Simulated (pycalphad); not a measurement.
Source of the numbers: pycalphad with the COST 507 light-alloy database (1999); pressure 1 atm. These are 1990s assessments: newer ones move some temperatures and phases. Phase fractions are per mole of atoms. Diffusion is slow at the low end, where real alloys seldom reach equilibrium.

Problem. Give the equilibrium state of Ti-68.7W (at.%) at 2777 °C.

Solution. bcc, fraction 0.582, with 88.2 W at.%; liquid, fraction 0.418, with 41.6 W at.%.

Problem. Give the equilibrium state of Ti-68.7W (at.%) at 377 °C.

Solution. bcc, fraction 0.838, with 82.0 W at.%; hcp, fraction 0.162, with 0.01 W at.%.
